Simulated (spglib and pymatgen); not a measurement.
## BPd6 in C2/c

Space group C2/c (No. 15); a = 4.9504 Å, b = 8.5523 Å, c = 9.4469 Å, α = γ = 90.00°, β = 99.98°

```json
[
 {"atom": "B", "site": "4e", "symmetry": "2", "x": "0.0000", "y": "0.0824", "z": "0.2500"},
 {"atom": "Pd", "site": "8f", "symmetry": "1", "x": "0.1280", "y": "0.0875", "z": "0.6221"},
 {"atom": "Pd", "site": "8f", "symmetry": "1", "x": "0.1165", "y": "0.5829", "z": "0.1226"},
 {"atom": "Pd", "site": "8f", "symmetry": "1", "x": "0.1287", "y": "0.2537", "z": "0.1225"}
]
```

Question: Describe the stacking of atomic layers parallel to (100) and the surface mesh of an ideal cut.

Answer: Surface mesh 8.552 Å × 9.447 Å, angle 90.0°, area 80.79 Å². The stacking repeats (up to a lateral shift) every 2.438 Å. Layers (atoms within 0.1 Å grouped), per mesh:

| layer | height (Å) | atoms | gap to next (Å) |
|---|---|---|---|
| 1 | 0.02 | Pd6 | 0.61 |
| 2 | 0.63 | B2 | 0.61 |
| 3 | 1.23 | Pd6 | 1.22 |

Structure: Materials Project mp-1214755, relaxed with DFT. Analysis: spglib and pymatgen, 0.01 Å.
